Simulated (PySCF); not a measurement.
Gas-phase reaction: InH₂Cl + 2 Cl ⇌ InHCl₂ + HCl

Energies from PySCF, thermal terms from the rigid-rotor harmonic-oscillator model, ideal gas at 1 bar. † marks an energy on the PBE0/def2-TZVP geometry and frequencies. MP2 and CCSD(T) freeze the core. Open shells (unrestricted): Cl (multiplicity 2, electronic degeneracy 6); the rest are closed-shell singlets. Spin-orbit splitting is ignored; it lowers the true energy and changes the entropy of Cl. In: scalar-relativistic def2 core potential, no spin-orbit coupling. InH₂Cl, InHCl₂: computed as isolated molecules; such fragments, hydroxides, amides, oligomers or adducts are transient or little studied in the gas. MP2 isn't extrapolated to the basis-set limit; its ΔH°(298 K) is -502.5 kJ in def2-SVP and -543.5 kJ in def2-TZVPP. CCSD(T) isn't extrapolated to the basis-set limit; its ΔH°(298 K) is -478.9 kJ in def2-SVP and -510.2 kJ in def2-TZVPP. The harmonic model lacks anharmonicity and excited electronic states, which grow with temperature; levels with a mode under 35 cm⁻¹ are left out. Soft modes under 120 cm⁻¹ make the harmonic entropy rough for InHCl₂.

ΔH° and ΔS° at 298 K: CCSD(T)/def2-SVP† -479 kJ, -112 J/K; HF/def2-TZVP† -380 kJ, -112 J/K; MP2/def2-SVP† -503 kJ, -112 J/K.

### Question
With the heat capacities included, give log10 K (1 bar) at 500, 1600, 1800, 2000, 2500 K from CCSD(T)/def2-SVP†, HF/def2-TZVP†, MP2/def2-SVP†.

### Answer
```
T (K)  CCSD(T)/def2-SVP†  HF/def2-TZVP†  MP2/def2-SVP†
-----  -----------------  -------------  -------------
500                 44.1           33.8           46.6
1600                 9.6            6.3           10.3
1800                 7.8            4.9            8.5
2000                 6.4            3.8            7.0
2500                 3.8            1.8            4.3
```
